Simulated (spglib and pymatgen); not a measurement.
Space group Fm-3m (No. 225); a = b = c = 8.8303 Å, α = β = γ = 90.00°

| atom | site | symmetry | x | y | z |
|---|---|---|---|---|---|
| Rb | 8c | -43m | 0.2500 | 0.2500 | 0.2500 |
| Tl | 4a | m-3m | 0.0000 | 0.0000 | 0.0000 |
| Cu | 4b | m-3m | 0.5000 | 0.5000 | 0.5000 |
| F | 24e | 4m.m | 0.0000 | 0.0000 | 0.2656 |

### Question
Decompose the zone-centre vibrations into irreducible representations and say which are IR or Raman active.

### Answer
Point group m-3m, 10 atoms in the primitive cell, 30 modes. Γ = A1g + Eg + T1g + 2T2g + 5T1u + T2u. Acoustic: T1u. IR active: 4T1u. Raman active: A1g + Eg + 2T2g. Silent: T1g + T2u. (Labels as in phonopy's character tables, standard setting.)

### Question
Can this crystal be polar, piezoelectric or chiral, and how many independent tensor components has it?

### Answer
- Point group: m-3m
- Centre of inversion: yes
- Chiral (Sohncke) group: no
- Spontaneous polarisation: forbidden
- Dielectric tensor: 1 independent; non-zero ε11, ε22, ε33
- Piezoelectric tensor: all zero
- Elastic tensor: 3 independent; non-zero C11, C12, C13, C22, C23, C33, C44, C55, C66

(Cartesian frame: a along x, b in the xy plane; Voigt indices.)

The structure is the DFT-relaxed one (GGA, GGA+U or r2SCAN) of Materials Project entry mp-1113791. Analysis: spglib and pymatgen, 0.01 Å.
